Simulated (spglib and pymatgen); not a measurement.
Simulated powder pattern, Cu Kα1, λ = 1.54056 Å (kinematic, ideal powder, no thermal factors, no anomalous dispersion; the 14 strongest lines at most, above 1 %, up to 2θ = 90°):

```json
[
 {"2θ (°)": "14.01", "I/Imax (%)": "100"},
 {"2θ (°)": "28.23", "I/Imax (%)": "7.3"},
 {"2θ (°)": "30.59", "I/Imax (%)": "28"},
 {"2θ (°)": "31.96", "I/Imax (%)": "14"},
 {"2θ (°)": "32.75", "I/Imax (%)": "12"},
 {"2θ (°)": "34.80", "I/Imax (%)": "46"},
 {"2θ (°)": "38.82", "I/Imax (%)": "9.9"},
 {"2θ (°)": "40.38", "I/Imax (%)": "18"},
 {"2θ (°)": "43.77", "I/Imax (%)": "18"},
 {"2θ (°)": "51.46", "I/Imax (%)": "14"},
 {"2θ (°)": "54.20", "I/Imax (%)": "17"},
 {"2θ (°)": "56.27", "I/Imax (%)": "18"},
 {"2θ (°)": "71.49", "I/Imax (%)": "7.6"},
 {"2θ (°)": "83.73", "I/Imax (%)": "10.0"}
]
```

Problem. Pick the candidate that matches the pattern.
A) TaS2, Fmm2 (No. 42), a = 3.3435 Å, b = 22.8620 Å, c = 5.7915 Å, α = β = γ = 90.00°
B) TaS2, R3m, hexagonal axes (No. 160), a = b = 3.3376 Å, c = 18.9852 Å, α = β = 90.00°, γ = 120.00°
C) TaS2, P-3m1 (No. 164), a = b = 3.3829 Å, c = 6.1680 Å, α = β = 90.00°, γ = 120.00°
D) TaS2, R-3m, hexagonal axes (No. 166), a = b = 3.3818 Å, c = 37.9075 Å, α = β = 90.00°, γ = 120.00°

Solution. D, TaS2, R-3m, hexagonal axes (No. 166), a = b = 3.3818 Å, c = 37.9075 Å, α = β = 90.00°, γ = 120.00°

Other candidates: TaS2, DFT-relaxed, Materials Project mp-10014; TaS2, DFT-relaxed, Materials Project mp-1411; TaS2, DFT-relaxed, Materials Project mp-1690.

Coordinates from mp-755523 of the Materials Project (computed, not measured). By spglib and pymatgen, symprec 0.01 Å.
